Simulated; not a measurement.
Input (CCSD(T)/cc-pV(D+d)Z):
A basis named .json is the Basis Set Exchange file of that set.

Input for the program:
```yaml
crystal:
  periodic: [false, false, false]
  atoms:
    - {symbol: C, position_ang: [-0.74683774, -0.53630046, -0.36925849]}
    - {symbol: C, position_ang: [0.72524677, -0.23913095, -0.16123619]}
    - {symbol: F, position_ang: [1.08082480, 0.95417159, -0.65747389]}
    - {symbol: F, position_ang: [1.45009288, -1.18144474, -0.80347790]}
    - {symbol: F, position_ang: [1.07505339, -0.27012860, 1.13233755]}
    - {symbol: Cl, position_ang: [-1.78840833, 0.65674822, 0.44347427]}
    - {symbol: H, position_ang: [-0.96299791, -1.52088423, 0.03624024]}
    - {symbol: H, position_ang: [-0.95825438, -0.51463125, -1.43480674]}
basis:
  gaussian:
    orbitals: cc-pV_D+d_Z.json
magnetization: {spin_polarized: false}
correlation: {method: ccsd_t, electrons: outside_noble_gas}
```

End of the output:

```
10 core orbitals not correlated
reference -22714.75283471 eV, -834.7517700630 hartree; 19, 19 occupied and 74, 74 virtual orbitals, 969 factors
second order -26.21816482 eV of doubles, -0.00000000 eV of singles
coupled cluster: 0.40 GiB planned
cycle   1  -26.47564087 eV  change   -2.6e-1 eV  update   1.0e-1
cycle   2  -27.01340146 eV  change   -5.4e-1 eV  update   2.9e-2
cycle   3  -27.14824205 eV  change   -1.3e-1 eV  update   1.4e-2
cycle   4  -27.14160902 eV  change    6.6e-3 eV  update   2.6e-3
cycle   5  -27.14082354 eV  change    7.9e-4 eV  update   1.1e-3
cycle   6  -27.14133641 eV  change   -5.1e-4 eV  update   3.3e-4
cycle   7  -27.14120622 eV  change    1.3e-4 eV  update   1.2e-4
cycle   8  -27.14112415 eV  change    8.2e-5 eV  update   4.0e-5
cycle   9  -27.14113190 eV  change   -7.7e-6 eV  update   1.3e-5
perturbative correction -0.61850805 eV, -0.0227297514 hartree
Total energy: -22742.51247465 eV, -835.7719180149 hartree
```
